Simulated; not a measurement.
# Defect states of K vacancy (charge -1) in KBr, part 2 of 2

Where do the states of K vacancy (charge -1) in KBr lie, and how far does G0W0 move them?

LDA, HSE06, G0W0 and BSE in a supercell, plane waves, PAW. Known limits of the many-body steps: not at the basis limit; charged cell, levels uncorrected; exciton meets its images; no spin-orbit coupling; bindings not settled in the k mesh.

So far. Step 3 (The perfect supercell: G0W0): The gap on the mesh goes from 4.03 eV to 6.53 eV, a correction of +2.50 eV. Between the two edge states, bare exchange in place of the xc potential would open the gap by 7.78 eV, and correlation takes back 5.28 eV. Step 4 (The perfect supercell: HSE06): The gap stands +1.57 eV against LDA.

## (7) The defect cell: G0W0, 2×2×2 mesh, 1213 empty bands, screening to 90 eV

This step: G0W0 on LDA, plane waves, PAW.

input.yaml reads:

```yaml
crystal:
  lattice:
    - [-6.6, 6.6, 6.6]
    - [6.6, -6.6, 6.6]
    - [6.6, 6.6, -6.6]
  atoms:
    - { symbol: K, position: [0.2468809385, 0.2468809385, 0.493761877] }
    - { symbol: K, position: [0.5, 0.5, 0.0] }
    - { symbol: K, position: [0.7531190615, 0.7531190615, 0.506238123] }
    - { symbol: K, position: [0.2468809385, 0.493761877, 0.2468809385] }
    - { symbol: K, position: [0.506238123, 0.7531190615, 0.7531190615] }
    - { symbol: K, position: [0.7531190615, 0.0, 0.2468809385] }
    - { symbol: K, position: [0.0, 0.2468809385, 0.7531190615] }
    - { symbol: K, position: [0.5, 0.0, 0.5] }
    - { symbol: K, position: [0.7531190615, 0.2468809385, 0.0] }
    - { symbol: K, position: [0.0, 0.5, 0.5] }
    - { symbol: K, position: [0.2468809385, 0.7531190615, 0.0] }
    - { symbol: K, position: [0.7531190615, 0.506238123, 0.7531190615] }
    - { symbol: K, position: [0.0, 0.7531190615, 0.2468809385] }
    - { symbol: K, position: [0.2468809385, 0.0, 0.7531190615] }
    - { symbol: K, position: [0.493761877, 0.2468809385, 0.2468809385] }
    - { symbol: Br, position: [0.5, 0.5, 0.5] }
    - { symbol: Br, position: [0.7360046899, 0.7360046899, 0.0] }
    - { symbol: Br, position: [0.0, 0.0, 0.5] }
    - { symbol: Br, position: [0.2639953101, 0.2639953101, 0.0] }
    - { symbol: Br, position: [0.7360046899, 0.0, 0.7360046899] }
    - { symbol: Br, position: [0.0, 0.2639953101, 0.2639953101] }
    - { symbol: Br, position: [0.25, 0.5, 0.75] }
    - { symbol: Br, position: [0.5, 0.75, 0.25] }
    - { symbol: Br, position: [0.0, 0.5, 0.0] }
    - { symbol: Br, position: [0.25, 0.75, 0.5] }
    - { symbol: Br, position: [0.5, 0.0, 0.0] }
    - { symbol: Br, position: [0.75, 0.25, 0.5] }
    - { symbol: Br, position: [0.2639953101, 0.0, 0.2639953101] }
    - { symbol: Br, position: [0.5, 0.25, 0.75] }
    - { symbol: Br, position: [0.75, 0.5, 0.25] }
    - { symbol: Br, position: [0.0, 0.7360046899, 0.7360046899] }
total_charge: -1
kpoints:
  mp_grid: { grid: [2, 2, 2] }
hamiltonian:
  xc: lda
scf:
  occupations: { method: fixed }
gw:
  n_empty_bands: 1213
  ecut_chi: 90.0
  qp_bands: [v5, c5]
  screening: { model: contour_deformation }
```

Started as:

```
> dft run input.yaml --threads 3 --pin off --max-ram 64512MiB --backend cuda --events-out ev --progress --plain --runs-dir out --devices 1 --max-vram 24GiB  # rebuilt from the run's record
```

Numbers of over 12 decimals in the logs are rounded to 6 here.

What it wrote:

```text
GPUs: using 1 of 1 available (devices: 1).
[...]
GPU FFT provider: cuFFT
GPU libraries: cuBLAS 13.8.2, cuFFT 12.4.0, cuSOLVER 12.3.4
Crystal: 31 atoms, lattice volume = 1149.984 Å³
Basis set: ecut = 420 eV, 22543 PW (Γ)
Bands: 155, of which v1, the nominal top of the filled ones, is band 124 counted from 1 (123 counted from 0)
Symmetry: 48 space group operations
[...]
k-points: 3 of 8
[...]
GPU buffer pool allocated for 512000 grid points (all kernels)
[...]
SCF iter   1: F=—  HF=-65595.864521 eV  |F-HF|=—  |Δ(HF+E_count)|=         —  Δρ=6.25e-3  dr2=4.58e-1  ethr=1.77e-3  ⟨swp⟩=5.0  Hψ=1720  notcnv=0  defer=81
[...]
SCF iter   7: F=-65595.682247 eV  HF=-65595.682247 eV  |F-HF|=2.61e-8  |Δ(HF+E_count)|=   6.26e-7  Δρ=1.19e-6  dr2=3.94e-8  ethr=4.03e-11  ⟨swp⟩=21.0  Hψ=2955  notcnv=0
SCF 1 converged in 7 iterations: F = -65595.682247 eV  dr2 = 3.94e-8
[...]
G₀W₀ screening: q 1/3
[... further progress lines ...]
[...]
SCF converged after 7 iterations
Free energy (F): -65595.682247 eV
[...]
Internal energy: -65595.682247 eV  (E = F + TS)
E sigma→0 (E₀):  -65595.682247 eV
Fermi energy:    0.607975 eV
[...]
--- Band table (eV) ---
  k-point 0: bands = [... 120 lower, 0.4489, 0.5942, 0.5942, 0.5942, 4.5859, 6.1568, 6.1568, 6.1568, ... 27 higher]
  k-point 1: bands = [... 120 lower, 0.4423, 0.4829, 0.5282, 0.6080, 5.4876, 5.5740, 6.4555, 6.5171, ... 27 higher]
  k-point 2: bands = [... 120 lower, 0.4093, 0.5352, 0.5352, 0.5352, 6.0079, 6.0079, 6.0079, 6.1267, ... 27 higher]
[...]
0   120      0.4489   -19.0271     2.3734   -15.2705  0.7947    -0.9640    -0.9343  root
     0   121      0.4489   -19.0271     2.3734   -15.2705  0.7947    -0.9640    -0.9343  root
     0   122      0.5942   -19.3552     2.3211   -15.6830  0.7975    -0.7834    -0.7570  root
     0   123      0.5942   -19.3552     2.3211   -15.6830  0.7975    -0.7834    -0.7570  root
     0   124      0.5942   -19.3552     2.3211   -15.6830  0.7975    -0.7834    -0.7570  root
     0   125      4.5859    -4.3465    -2.9491    -8.4735  0.8556     5.7763     5.7638  root
     0   126      6.1568    -3.2859    -3.0190    -7.6810  0.8523     7.5526     7.5329  root
     0   127      6.1568    -3.2859    -3.0190    -7.6810  0.8523     7.5526     7.5329  root
     0   128      6.1568    -3.2859    -3.0190    -7.6810  0.8523     7.5526     7.5329  root
     0   129      7.0017    -5.0889    -3.1957    -9.6549  0.8402     8.3950     8.3720  root
     1   120      0.4358   -19.0595     2.3390   -15.3567  0.7959    -0.9559    -0.9280  root
     1   121      0.4423   -19.2534     2.3118   -15.5976  0.7976    -0.9276    -0.9016  root
     1   122      0.4829   -19.0338     2.3642   -15.2770  0.7955    -0.9395    -0.9097  root
     1   123      0.5282   -19.1002     2.3433   -15.3719  0.7967    -0.8857    -0.8569  root
[...]
2   125      6.0079    -5.1368    -3.0996    -9.5779  0.8465     7.3684     7.3494  root
     2   126      6.0079    -5.1368    -3.0996    -9.5779  0.8465     7.3684     7.3494  root
     2   127      6.0079    -5.1368    -3.0996    -9.5779  0.8465     7.3684     7.3494  root
     2   128      6.1267    -5.2050    -3.1158    -9.6629  0.8458     7.4879     7.4688  root
     2   129      6.1267    -5.2050    -3.1158    -9.6629  0.8458     7.4879     7.4688  root
```

The job ended after 25 s (1 × NVIDIA H100 80GB HBM3 (shared by 3 runs) with 3 threads of AMD EPYC 7R13 (Zen 3), shared host; peak memory 5.5 GiB).

Numbers from this step:

```yaml
bands_summed: 1337
rpa_eps_infinity_on_this_mesh_eigenvalues: 2.445, 2.445, 2.445
plane_waves_in_the_screening_matrix: 2243
q_points_in_the_mesh: 8
g0w0_highest_filled_to_lowest_empty_level: 6.521 eV
k_of_the_highest_filled_level: 0, 0, 0
k_of_the_lowest_empty_level: 0, 0, 0
the_same_at_the_start: 3.978 eV
z_of_the_highest_filled_level: 0.7975
z_of_the_lowest_empty_level: 0.8556
least_direct_g0w0_gap_on_the_computed_points: 6.521 eV
```

The gap on the mesh goes from 3.98 eV to 6.52 eV, a correction of +2.54 eV. Between the two edge states, bare exchange in place of the xc potential would open the gap by 7.80 eV, and correlation takes back 5.27 eV.

Limits: finite bands, cutoff and mesh; charged cell, levels uncorrected; no spin-orbit coupling. v1 is the top filled band, c1 the lowest empty one. Levels before and after the correction, in eV, zero at the valence-band top of each column:

```csv
,conduction bottom,valence top
Kohn-Sham,3.98,0.00
G0W0,6.52,0.00
```

```csv
,level,occupation,energy (eV)
Kohn-Sham,Γ v5-v4,2,-0.159
Kohn-Sham,Γ v3-v1,2,-0.014
Kohn-Sham,Γ c1,0,3.978
Kohn-Sham,Γ c2-c4,0,5.549
Kohn-Sham,Γ c5,0,6.394
G0W0,Γ v5-v4,2,-0.177
G0W0,Γ v3-v1,2,0.000
G0W0,Γ c1,0,6.521
G0W0,Γ c2-c4,0,8.290
G0W0,Γ c5,0,9.129
```

## (8) The defect cell: HSE06

This step: DFT, HSE06, plane waves, PAW.

input.yaml, as its differences from that of step 7:

```diff
@@ -41,9 +41,7 @@
 hamiltonian:
-  xc: lda
+  xc: hse06
 scf:
   occupations: { method: fixed }
-gw:
-  n_empty_bands: 1213
-  ecut_chi: 90.0
-  qp_bands: [v5, c5]
-  screening: { model: contour_deformation }
+  n_extra_bands: 7
+output:
+  eigenvalues: true
```

What it wrote:

```text
[...]
GPUs: using 1 of 1 available (devices: 1).
[...]
GPU FFT provider: cuFFT
GPU libraries: cuBLAS 13.8.2, cuFFT 12.4.0, cuSOLVER 12.3.4
Crystal: 31 atoms, lattice volume = 1149.984 Å³
Basis set: ecut = 420 eV, 22543 PW (Γ)
Bands: 131, of which v1, the nominal top of the filled ones, is band 124 counted from 1 (123 counted from 0)
Symmetry: 48 space group operations
[...]
k-points: 3 of 8
[...]
GPU buffer pool allocated for 512000 grid points (all kernels)
[...]
SCF iter   1: F=—  HF=-67648.574257 eV  |F-HF|=—  |Δ(HF+E_count)|=         —  Δρ=3.97e-3  dr2=2.41e-1  ethr=1.77e-3  ⟨swp⟩=18.7  Hψ=1678  notcnv=2
[...]
SCF iter   3: F=-67648.480389 eV  HF=-67648.480657 eV  |F-HF|=2.68e-4  |Δ(HF+E_count)|=   3.37e-3  Δρ=2.60e-4  dr2=8.18e-4  ethr=3.51e-6  ⟨swp⟩=6.0  Hψ=1185  notcnv=0  defer=1
SCF 1 stopped early in 3 iterations: F = -67648.480389 eV  dr2 = 8.18e-4
[...]
GPU FFT provider: cuFFT
GPU libraries: cuBLAS 13.8.2, cuFFT 12.4.0, cuSOLVER 12.3.4
GPU buffer pool allocated for 512000 grid points (all kernels)
[...]
Frozen-core exchange: fock
SCF iter   1: F=—  HF=-67694.145644 eV  |F-HF|=—  |Δ(HF+E_count)|=         —  Δρ=4.45e-5  dr2=2.07e-5  ethr=4.32e-7  ⟨swp⟩=6.0  Hψ=1104  notcnv=0
[...]
SCF iter   4: F=-67694.145648 eV  HF=-67694.145648 eV  |F-HF|=4.07e-10  |Δ(HF+E_count)|=   2.20e-7  Δρ=7.38e-7  dr2=2.55e-8  ethr=1.62e-10  ⟨swp⟩=3.7  Hψ=1078  notcnv=0
SCF 3 converged in 4 iterations: F = -67694.145648 eV  dr2 = 2.55e-8
[...]
Free energy (F): -67694.145650 eV
Frozen-core exchange: fock
[...]
Internal energy: -67694.145650 eV  (E = F + TS)
E sigma→0 (E₀):  -67694.145650 eV
Fermi energy:    0.021239 eV
[...]
--- Band table (eV) ---
  k-point 0: bands = [... 120 lower, -0.1346, 0.0104, 0.0104, 0.0104, 5.5678, 7.0677, 7.0677, 7.0677, ... 3 higher]
  k-point 1: bands = [... 120 lower, -0.1393, -0.1001, -0.0544, 0.0212, 6.4605, 6.5369, 7.4169, 7.4829, ... 3 higher]
  k-point 2: bands = [... 120 lower, -0.1743, -0.0495, -0.0495, -0.0495, 7.0076, 7.0076, 7.0076, 7.1260, ... 3 higher]
```

Elapsed: 23 s, on 1 × NVIDIA H100 80GB HBM3 (shared by 3 runs) with 3 threads; peak memory 2 GiB; 30 s of CPU time.

This step gave:

| Property | Result |
| --- | --- |
| highest filled to lowest empty level | 5.547 eV |
| highest filled level at | k = (0.000, 0.000, -0.500) |
| lowest empty level at | k = Γ |
| least direct gap | 5.557 eV |
| exact-exchange fraction | 0.25 |

The gap stands +1.57 eV against LDA.

## (9) Excitons on G0W0 levels, at cheaper settings: 2×2×2 mesh, 923 empty bands, screening to 90 eV

Light makes an electron and a hole together. The Bethe-Salpeter equation adds their screened attraction and their exchange, in a window of bands around the gap.

This step: Bethe-Salpeter equation with static RPA screening on LDA, plane waves, PAW.

input.yaml, as its differences from that of step 8:

```diff
@@ -41,7 +41,17 @@
 hamiltonian:
-  xc: hse06
+  xc: lda
 scf:
   occupations: { method: fixed }
-  n_extra_bands: 7
-output:
-  eigenvalues: true
+gw:
+  n_empty_bands: 923
+  ecut_chi: 90.0
+  qp_bands: [v1, c1]
+  screening: { model: contour_deformation }
+  bse:
+    transition_bands: [v5, c5]
+    qp_source: gw
+    spin: both
+    broadening: 0.1
+    e_max: 13
+    de: 0.05
+    n_excitons: 10
```

What it wrote:

```text
GPUs: using 1 of 1 available (devices: 1).
[...]
GPU FFT provider: cuFFT
GPU libraries: cuBLAS 13.8.2, cuFFT 12.4.0, cuSOLVER 12.3.4
Crystal: 31 atoms, lattice volume = 1149.984 Å³
Basis set: ecut = 420 eV, 22543 PW (Γ)
Bands: 155, of which v1, the nominal top of the filled ones, is band 124 counted from 1 (123 counted from 0)
Symmetry: 48 space group operations
[...]
k-points: 3 of 8
[...]
GPU buffer pool allocated for 512000 grid points (all kernels)
[...]
SCF iter   1: F=—  HF=-65595.864521 eV  |F-HF|=—  |Δ(HF+E_count)|=         —  Δρ=6.25e-3  dr2=4.58e-1  ethr=1.77e-3  ⟨swp⟩=5.0  Hψ=1720  notcnv=0  defer=81
[...]
SCF iter   7: F=-65595.682247 eV  HF=-65595.682247 eV  |F-HF|=2.61e-8  |Δ(HF+E_count)|=   6.26e-7  Δρ=1.19e-6  dr2=3.94e-8  ethr=4.03e-11  ⟨swp⟩=21.0  Hψ=2955  notcnv=0
SCF 1 converged in 7 iterations: F = -65595.682247 eV  dr2 = 3.94e-8
[...]
G₀W₀ screening: q 1/3
[... further progress lines ...]
BSE kernel: spin channel 1/2
BSE solve: spin channel 1/2
BSE kernel: spin channel 2/2
BSE solve: spin channel 2/2
[...]
SCF converged after 7 iterations
Free energy (F): -65595.682247 eV
[...]
Internal energy: -65595.682247 eV  (E = F + TS)
E sigma→0 (E₀):  -65595.682247 eV
Fermi energy:    0.607975 eV
[...]
--- Band table (eV) ---
  k-point 0: bands = [... 120 lower, 0.4489, 0.5942, 0.5942, 0.5942, 4.5859, 6.1568, 6.1568, 6.1568, ... 27 higher]
  k-point 1: bands = [... 120 lower, 0.4423, 0.4829, 0.5282, 0.6080, 5.4876, 5.5740, 6.4555, 6.5171, ... 27 higher]
  k-point 2: bands = [... 120 lower, 0.4093, 0.5352, 0.5352, 0.5352, 6.0079, 6.0079, 6.0079, 6.1267, ... 27 higher]
[...]
0   120      0.4489   -19.0271     2.4597   -15.2705  0.7954    -0.8739    -0.8480  root
     0   121      0.4489   -19.0271     2.4597   -15.2705  0.7954    -0.8739    -0.8480  root
     0   122      0.5942   -19.3552     2.4093   -15.6830  0.7982    -0.6917    -0.6688  root
     0   123      0.5942   -19.3552     2.4093   -15.6830  0.7982    -0.6917    -0.6688  root
     0   124      0.5942   -19.3552     2.4093   -15.6830  0.7982    -0.6917    -0.6688  root
     0   125      4.5859    -4.3465    -2.9065    -8.4735  0.8560     5.8199     5.8064  root
     0   126      6.1568    -3.2859    -2.9644    -7.6810  0.8528     7.6090     7.5875  root
     0   127      6.1568    -3.2859    -2.9644    -7.6810  0.8528     7.6090     7.5875  root
[...]
2   126      6.0079    -5.1368    -3.0436    -9.5779  0.8470     7.4262     7.4053  root
     2   127      6.0079    -5.1368    -3.0436    -9.5779  0.8470     7.4262     7.4053  root
     2   128      6.1267    -5.2050    -3.0592    -9.6629  0.8463     7.5463     7.5254  root
     2   129      6.1267    -5.2050    -3.0592    -9.6629  0.8463     7.5463     7.5254  root
--- BSE, the full Hamiltonian: transition bands 120..129 (1-based), QP source G₀W₀ energies, Δ = 0.0000 eV, η = 0.1000 eV ---
  direct gap over the transition bands E_g = 6.4752 eV
  independent-particle ε₂ (isotropic): the first peak in photon energy that reaches 0.5 of the largest value on the photon grid stands at 7.6000 eV
  singlet: D = 215 transitions (at most N_k N_v N_c = 8·6·7), matrices of 0.02 MB by symmetry, their asymmetry as assembled 1.67e-12
    solver: dense (215 poles)
    ε₂ (isotropic): the first peak in photon energy that reaches 0.5 of the largest value on the photon grid stands at 5.7500 eV
    lowest excitons Ω (binding E_g − Ω): Ω1 = 5.7408 eV (0.7343 eV) Ω2 = 5.7408 eV (0.7343 eV) Ω3 = 5.7408 eV (0.7343 eV)
  triplet (exchange-off; dark — its exciton energies are the physical product): D = 215 transitions (at most N_k N_v N_c = 8·6·7), matrices of 0.02 MB by symmetry, their asymmetry as assembled 1.67e-12
    solver: dense (215 poles)
[...]
```

It took 34 s on 1 × NVIDIA H100 80GB HBM3 (shared by 3 runs) with 3 threads; peak memory 5.2 GiB.

This step gave:

* RPA ε∞ on this mesh (eigenvalues): 2.444, 2.444, 2.444
* lowest singlet exciton: 5.741 eV
* its depth below that separation: 0.7343 eV
* first strong exciton (over a fiftieth of the strongest listed): 5.741 eV
* least direct separation of filled and empty levels: 6.475 eV
* transitions in the window: 215
* lowest triplet exciton: 5.730 eV
* triplet binding: 0.7455 eV

The binding is 0.92 times the screened Coulomb term of one mesh cell (0.80 eV), so it is not shown settled.

The lowest singlet stands at 5.741 eV, 0.734 eV under the least direct gap on its mesh.

Singlet. Exciton lines, with heights relative to the strongest:

```csv
position (eV),lines merged,label,"weight, relative"
5.741,3,binding 0.734 eV,100
5.912,2,binding 0.563 eV,0.0
6.573,3,0.098 eV above the gap,52
6.669,2,0.194 eV above the gap,0.0
```

Labels count from the least direct gap. A state built on deeper or higher bands can be bound though it lies near or above that gap.

The ε₂ has structure finer than the step of the table below, so its rows give means over 0.5 eV, whole bins alone (the curve runs from 0 to 13 eV). Peaks (eV: height): BSE xx=yy=zz 5.75: 1.10, 6.80: 1.21, 7.70: 0.277; no interaction, no local fields xx=yy=zz 6.50: 0.470, 7.60: 1.49, 8.40: 0.468.

Lorentzian half-width 0.1 eV; transition window only. Limits: finite bands, cutoff and mesh; charged cell, levels uncorrected; exciton meets its images; no spin-orbit coupling; exciton not shown settled in the k mesh. Table of ε₂ by photon energy; means over each step:

```csv
photon energy (eV),BSE xx=yy=zz,"no interaction, no local fields xx=yy=zz"
0.5,2.5e-4,1.5e-4
1.0,5.1e-4,3.1e-4
1.5,8.3e-4,4.8e-4
2.0,0.00122,6.9e-4
2.5,0.00174,9.5e-4
3.0,0.00250,0.00128
3.5,0.00373,0.00174
4.0,0.00594,0.00242
4.5,0.0109,0.00352
5.0,0.0280,0.00554
5.5,0.329,0.0104
6.0,0.320,0.0359
6.5,0.483,0.246
7.0,0.474,0.0866
7.5,0.145,0.826
8.0,0.134,0.274
8.5,0.0173,0.370
9.0,0.00725,0.0833
9.5,0.00433,0.0156
10.0,0.00294,0.00761
10.5,0.00214,0.00465
11.0,0.00163,0.00317
11.5,0.00128,0.00230
12.0,0.00103,0.00175
12.5,8.5e-4,0.00137
```

## (10) Levels and corrections

Bands near the gap of the defect cell: share of density within 3 Å of the centre, width over the mesh, and mean G0W0 correction less that of v1. Within a degenerate set only the sum of the shares has meaning.

```csv
band,share near centre,LDA width (eV),mean correction (eV),Z
v5,0.17,0.04,+0.01,0.80
v4,0.07,0.04,+0.01,0.80
v3,0.29,0.11,−0.004,0.80
v2,0.26,0.07,−0.002,0.80
v1,0.28,0.07,+0.00,0.80
c1,0.04,1.42,+2.63,0.85
c2,0.10,0.58,+2.69,0.85
c3,0.02,0.45,+2.71,0.85
c4,0.06,0.39,+2.71,0.85
c5,0.08,0.88,+2.70,0.84
```

```csv
level,"gap, perfect (eV)","highest filled to lowest empty, defect cell (eV)"
LDA,4.03,3.98
HSE06,5.60,5.55
G0W0,6.53,6.52
```

## (11) Summary of results

| Property | Result |
| --- | --- |
| LDA, defect cell | 3.98 eV |
| HSE06, defect cell | 5.55 eV |
| G0W0, defect cell | 6.52 eV |
| G0W0, perfect cell | 6.53 eV |
| lowest singlet exciton | 5.74 eV |
| supercell | 31 atoms, 2×2×2 mesh |
| known limits | not at the basis limit; charged cell, levels uncorrected; exciton meets its images; no spin-orbit coupling |

No band is tightly bound to the centre, but v3, v2 and v1 hold up to 0.29 of their density within 3 Å, against 0.10 of the volume: states drawn to the defect's neighbours. G0W0 opens the host gap by +2.50 eV and the separation of highest filled and lowest empty level in the defect cell by +2.54 eV. The lowest singlet lies at 5.741 eV, 0.734 eV below the least direct separation of 6.475 eV and is bright. The lowest triplet lies 11 meV below the lowest singlet; electron-hole exchange lifts the singlet. Levels are vertical, at one geometry; charge transition levels would need relaxation in each state. The cell is charged and its levels carry no finite-size correction. The supercell is small, so an exciton meets its periodic images, and its energy is not settled. The many-body steps are scalar-relativistic: spin-orbit coupling is not in them.

[Paths, hosts, dates, memory and timing lines, banners, echoed tables and standing remarks are left out of the program output.]

[Logs are printed without paths, hosts, clocks, repeated set-up lines and the standing remarks that a program may print on its own settings, such as how far it seeks lower states.]

[Runs of the session that timed out or met a known fault of the program may be left out.]

[Cells called generated may have been cut or substituted from an entry of the Crystallography Open Database or the Materials Project.]

[Hosts, paths, dates, database ids (printed as entryN), source tags and the programs' standing remarks are cut or masked in the printed files.]
